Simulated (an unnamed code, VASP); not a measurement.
# Cross-check of AlN between VASP and the unnamed code, part 2 of 2

Wanted: the spread between two codes on one cell, functional and k mesh.

VASP 6.6.1 and the unnamed code.

So far. Step 2 (VASP: single point, PBEsol): The run ends at a pressure of 0.49 GPa, with forces up to 0.18 eV/Å. Step 3 (unnamed code: single point, PBEsol): The run ends at a pressure of 0.56 GPa, with forces up to 0.18 eV/Å.

**6. The unnamed code: single point, BLYP, volume scaled by 0.985**

Level of this step: the unnamed code beside VASP: Kohn-Sham DFT, plane waves, BLYP (unnamed code).

The same cell, functional (in two slightly different forms), mesh and smearing now go to the unnamed code, which takes its cutoff from its data sets.

The cell is a member of a volume series, scaled by 0.985 from a relaxed one, so a pressure remains.

input.yaml reads:

```yaml
crystal:
  lattice:
    - [3.12886221, 0.0, 0.0]
    - [-1.5644311, 2.70967415, 0.0]
    - [0.0, 0.0, 5.03203574]
  atoms:
    - { symbol: Al, position: [0.66666667, 0.33333333, 0.50216993] }
    - { symbol: Al, position: [0.33333333, 0.66666667, 0.00216993] }
    - { symbol: "N", position: [0.66666667, 0.33333333, 0.88283007] }
    - { symbol: "N", position: [0.33333333, 0.66666667, 0.38283007] }
hamiltonian:
  xc: blyp
  pseudopotentials: { kind: paw }
kpoints:
  mp_grid: { grid: [9, 9, 4] }
scf:
  occupations: { method: gaussian, width: 0.03 }
  n_extra_bands: 5
output:
  forces: true
  stress: true
  eigenvalues: true
  write_density: true
  write_potential: true
  elf: true
  volumetric_format: npy
```

Started as:

```console
dft run input.yaml --threads 2 --pin off --max-ram 4608MiB --backend cpu --events-out ev --progress --plain --runs-dir out
```

Numbers of over 12 decimals in the logs are rounded to 6 here.

What it wrote:

```text
[...]
Crystal: 4 atoms, lattice volume = 42.663 Å³
Basis set: ecut = 420 eV, 833 PW (Γ), exchange–correlation on 48×48×72 points (8 copies of the dense FFT grid, shifted against one another)
Bands: 13, of which v1, the nominal top of the filled ones, is band 8 counted from 1 (7 counted from 0)
Symmetry: 12 space group operations
[...]
k-points: 36 of 324 (time reversal used)
[...]
k-point 0: bands = [... 4 lower, 6.4949, 7.1154, 7.1154, 7.2822, 11.6089, 14.0074, 17.9512, 18.4689, ... 1 higher]
  k-point 1: bands = [... 4 lower, 6.5810, 6.5810, 7.0201, 7.0201, 12.5417, 14.1257, 17.6141, 18.4456, ... 1 higher]
  k-point 2: bands = [... 4 lower, 6.7964, 6.7964, 6.7964, 6.7964, 13.8232, 13.8232, 17.6319, 17.6319, ... 1 higher]
  k-point 35: bands = [... 4 lower, 3.6511, 3.6511, 6.5122, 6.5122, 14.9205, 14.9205, 15.2153, 15.2153, ... 1 higher]
[key lines of the parts left out:]
SCF converged after 6 iterations
Free energy (F): -1858.252252 eV
Fermi energy:    9.445559 eV
P = ⅓ Tr σ = 2.4762 GPa (24.762 kbar)
```

Wall time 3 s (2 threads of Arm Neoverse N1, shared host); peak memory 0.28 GiB; 5.5 s of CPU time.

The run ends at a pressure of 2.48 GPa, with forces up to 0.0054 eV/Å.

**7. Comparison**

What differs besides the data sets and the points named for the pairs above, as far as they apply: VASP's log shows a relativistic correction to its local exchange, the unnamed code's none. Total energies have different zeros and are not compared.

Both answers:

```tsv
quantity	unnamed code	VASP	difference
pressure (GPa)	2.48	2.92	-0.45
pressure without the unnamed code's Pulay correction (GPa)	1.87	2.92	-1.05
gap on the k mesh (eV)	4.327	4.321	+0.006
```

A gap on the mesh is an upper bound, since the band edges may lie between its points. The unnamed code's pressure holds a Pulay correction of 0.61 GPa; VASP's holds none.

**8. Further runs**

Further runs change the set-up of one program: the unnamed code's method, potentials or start, or VASP's data sets, cutoff or form of LDA. The table gives the unnamed code less VASP for each quantity, since a change that brings one quantity closer may part another.

```tsv
run	r.m.s. force difference (meV/Å)	pressure (GPa)	gap on the k mesh (eV)
as above	0.37	-0.45	0.0056
The unnamed code's all-electron LAPW method	0.11	-0.35	8.1e-4
```

The further unnamed-code run took 31 s on 2 threads of Arm Neoverse N1, shared host.

**9. The unnamed code: single point, BLYP, volume scaled by 1.015**

With cell and atoms fixed, the geometry can't cause a difference; cores, projectors, grids and the points listed under the comparison can. The cell compared in this pair holds 43.96 Å³, against 42.66 Å³ for the pair before.

The cell is a member of a volume series, scaled by 1.015 from a relaxed one, so a pressure remains.

input.yaml, the sections that differ from step 6:

```yaml
crystal:
  lattice:
    - [3.16031016, 0.0, 0.0]
    - [-1.58015508, 2.73690889, 0.0]
    - [0.0, 0.0, 5.08261235]
  atoms:
    - { symbol: Al, position: [0.66666667, 0.33333333, 0.50216993] }
    - { symbol: Al, position: [0.33333333, 0.66666667, 0.00216993] }
    - { symbol: "N", position: [0.66666667, 0.33333333, 0.88283007] }
    - { symbol: "N", position: [0.33333333, 0.66666667, 0.38283007] }
output:
  forces: true
  stress: true
  eigenvalues: true
# hamiltonian, kpoints, scf: as in step 6
```

What it wrote:

```text
[...]
Crystal: 4 atoms, lattice volume = 43.962 Å³
Basis set: ecut = 420 eV, 845 PW (Γ), exchange–correlation on 48×48×72 points (8 copies of the dense FFT grid, shifted against one another)
Bands: 13, of which v1, the nominal top of the filled ones, is band 8 counted from 1 (7 counted from 0)
Symmetry: 12 space group operations
[...]
k-points: 36 of 324 (time reversal used)
[...]
k-point 0: bands = [... 4 lower, 6.1974, 6.8115, 6.8115, 6.9731, 11.0321, 13.4323, 17.3982, 17.9347, ... 1 higher]
  k-point 1: bands = [... 4 lower, 6.2831, 6.2831, 6.7174, 6.7174, 11.9744, 13.5469, 17.0650, 17.9173, ... 1 higher]
  k-point 2: bands = [... 4 lower, 6.4955, 6.4955, 6.4955, 6.4955, 13.2479, 13.2479, 17.0750, 17.0750, ... 1 higher]
  k-point 35: bands = [... 4 lower, 3.4436, 3.4436, 6.2086, 6.2086, 14.5091, 14.5091, 14.7198, 14.7198, ... 1 higher]
[key lines of the parts left out:]
SCF converged after 6 iterations
Free energy (F): -1858.249333 eV
Fermi energy:    9.002632 eV
P = ⅓ Tr σ = -3.0526 GPa (-30.526 kbar)
```

Wall time 2.3 s (2 threads); peak memory 0.28 GiB; 4.2 s of CPU time.

The run ends at a pressure of -3.05 GPa, with forces up to 0.0034 eV/Å.

**10. VASP: single point, BLYP, volume scaled by 1.015**

The same cell, functional (in two slightly different forms), mesh and smearing now go to VASP, with its own data sets and cutoff.

The input asks for a relaxation, which ended at its first step since no free force or stress exceeded the threshold; so it serves as a single point.

INCAR reads:

```
SYSTEM = AlN
PREC = Accurate
ENCUT = 520
EDIFF = 1E-06
NELM = 100
ISMEAR = 0
SIGMA = 0.03
LREAL = .FALSE.
ALGO = Normal
GGA = B5
ALDAX = 1
AGGAX = 1
AGGAC = 1
ALDAC = 0
NBANDS = 14
LORBIT = 11
LWAVE = .FALSE.
LCHARG = .FALSE.
KPAR = 8
IBRION = 2
NSW = 30
ISIF = 4
EDIFFG = -0.01
```

POSCAR reads:

```
AlN
1.0
    3.1603101638      0.0000000000      0.0000000000
   -1.5801550819      2.7369088857      0.0000000000
    0.0000000000      0.0000000000      5.0826123539
Al N
2 2
Direct
    0.6666666667      0.3333333333      0.5021699304
    0.3333333333      0.6666666667      0.0021699304
    0.6666666667      0.3333333333      0.8828300696
    0.3333333333      0.6666666667      0.3828300696
```

KPOINTS reads:

```
Automatic mesh
0
Gamma
9 9 4
0 0 0
```

Potentials, in the order of the species: Al and N (PBE family, release 64).

Started as:

```console
mpirun -np 8 vasp_std
```

What it wrote:

```text
[... set-up lines as in an earlier step ...]
 entering main loop
       N       E                     dE             d eps       ncg     rms          rms(c)
DAV:   1     0.513709114030E+02    0.51371E+02   -0.74968E+03  1008   0.102E+03
DAV:   2    -0.289843221668E+02   -0.80355E+02   -0.73642E+02  1376   0.205E+02
DAV:   3    -0.333483302028E+02   -0.43640E+01   -0.43468E+01  1362   0.510E+01
DAV:   4    -0.333831579372E+02   -0.34828E-01   -0.34824E-01  1098   0.519E+00
[...]
DAV:  11    -0.278774825376E+02    0.11026E-03   -0.25768E-04  1290   0.130E-01    0.364E-02
DAV:  12    -0.278774871223E+02   -0.45847E-05   -0.17636E-05  1182   0.338E-02    0.625E-03
DAV:  13    -0.278774880441E+02   -0.92185E-06   -0.30644E-06  1314   0.132E-02
   1 F= -.27877488E+02 E0= -.27877488E+02  d E =-.278775E+02
[...]
reached required accuracy - stopping structural energy minimisation
```

Parts of OUTCAR (step 10):

```text
  Total       -0.7501550     -0.7501550     -0.7050387      0.0000000     -0.0000000     -0.0000000
  in kB      -27.3391209    -27.3391209    -25.6948735      0.0000000     -0.0000000     -0.0000000
  external PRESSURE =     -26.7910384 kB  Pullay stress =       0.0000000 kB

 POSITION                                       TOTAL-FORCE (eV/Angst)
 -----------------------------------------------------------------------------------
      1.58016      0.91230      2.55234        -0.000000      0.000000      0.004113
     -0.00000      1.82461      0.01103         0.000000      0.000000      0.004113
      1.58016      0.91230      4.48708        -0.000000      0.000000     -0.004113
     -0.00000      1.82461      1.94578         0.000000     -0.000000     -0.004113
 -----------------------------------------------------------------------------------
    total drift:                               -0.000000      0.000000      0.000115

  FREE ENERGIE OF THE ION-ELECTRON SYSTEM (eV)
  ---------------------------------------------------
  free  energy   TOTEN  =       -27.8774880441 eV

  energy  without entropy=      -27.8774880441  energy(sigma->0) =      -27.87748804

[... 2 parts as in an earlier step ...]

[... 2 further parts left out ...]
[key lines of the parts left out:]
E-fermi :   6.1745
```

**11. Comparison**

The two programs side by side:

```tsv
quantity	unnamed code	VASP	difference
pressure (GPa)	-3.05	-2.68	-0.37
pressure without the unnamed code's Pulay correction (GPa)	-3.65	-2.68	-0.97
gap on the k mesh (eV)	4.059	4.054	+0.005
```

A gap on the mesh is an upper bound, since the band edges may lie between its points. The unnamed code's pressure holds a Pulay correction of 0.60 GPa; VASP's holds none.

**12. What the set-up changes**

Further runs change the set-up of one program: the unnamed code's method, potentials or start, or VASP's data sets, cutoff or form of LDA. The table gives the unnamed code less VASP for each quantity, since a change that brings one quantity closer may part another.

```tsv
run	pressure (GPa)	gap on the k mesh (eV)
as above	-0.37	0.0050
The unnamed code's all-electron LAPW method	-0.30	0.0013
```

The further unnamed-code run took 31 s on 2 threads of Arm Neoverse N1, shared host.

**13. Outcome**

```json
{
  "r.m.s. force difference (single point, PBEsol)": "0.73 meV/Å",
  "difference in gap on the k mesh (single point, BLYP, volume scaled by 0.985)": "0.0056 eV",
  "difference in gap on the k mesh (single point, BLYP, volume scaled by 1.015)": "0.0050 eV"
}
```

In words: The difference in gap on the k mesh is 0.0056 eV (single point, BLYP, volume scaled by 0.985), within the 0.08 eV picked in this series as the mark of a large difference. Single point, BLYP, volume scaled by 0.985, the unnamed code's all-electron LAPW method: r.m.s. force difference goes from 0.37 to 0.11 meV/Å; the difference in gap on the k mesh goes from 0.0056 to 8.1e-4 eV. Single point, BLYP, volume scaled by 1.015, the unnamed code's all-electron LAPW method: the difference in gap on the k mesh goes from 0.0050 to 0.0013 eV. 4 further runs of this series are not shown here. Such differences can come from data sets, numerical settings and the points named under the comparisons, not from the functional's error against experiment.

[Lines on the potential files, build, host, timing and source positions are cut from VASP's logs without a mark.]

[Logs are printed without paths, hosts, clocks, repeated set-up lines and the standing remarks that a program may print on its own settings, such as how far it seeks lower states.]

[Hosts, paths, dates, database ids (printed as entryN), source tags and the programs' standing remarks are cut or masked in the printed files.]
